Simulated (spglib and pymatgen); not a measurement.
## Er$_{2}$B$_{4}$C: one structure

```cif
data_C2B8Er4
_chemical_formula_sum 'Er4 B8 C2'
_space_group_name_H-M_alt 'Immm'
_space_group_IT_number 71
_space_group_name_Hall '-I 2 2'
_cell_length_a 3.24854
_cell_length_b 6.56198
_cell_length_c 7.40251
_cell_angle_alpha 90.000
_cell_angle_beta 90.000
_cell_angle_gamma 90.000
loop_
_atom_site_label
_atom_site_type_symbol
_atom_site_symmetry_multiplicity
_atom_site_Wyckoff_symbol
_atom_site_fract_x
_atom_site_fract_y
_atom_site_fract_z
_atom_site_occupancy
Er1 Er 4 j 0.50000 0.00000 0.23331 1
B1 B 4 h 0.00000 0.13405 0.50000 1
B2 B 4 g 0.00000 0.22729 0.00000 1
C1 C 2 a 0.00000 0.00000 0.00000 1
```

Q: Compute the powder pattern for Fe Kα radiation (λ = 1.93735 Å).

A: Simulated powder pattern, Fe Kα, λ = 1.93735 Å (kinematic, ideal powder, no thermal factors, no anomalous dispersion; the 30 strongest lines at most, above 1 %, up to 2θ = 90°):

```tsv
2θ (°)	I/Imax (%)	hkl
22.75	4.1	(011)
30.34	57	(002)
34.34	59	(020)
38.87	77	(110)
46.47	56	(022)
49.59	4.3	(013)
50.09	100	(112)
52.15	1.0	(121)
59.07	3.3	(103)
63.13	12	(004)
64.54	24	(130)
70.15	3.2	(123)
72.38	8.5	(040)
72.57	1.2	(033)
72.97	29	(132)
73.22	9.7	(200)
73.88	12	(024)
76.67	21	(114)
80.46	12	(042)
81.28	9.5	(202)
83.43	11	(220)
84.25	2.9	(015)
```

Coordinates from mp-1025246 of the Materials Project (computed, not measured). By spglib and pymatgen, symprec 0.01 Å.
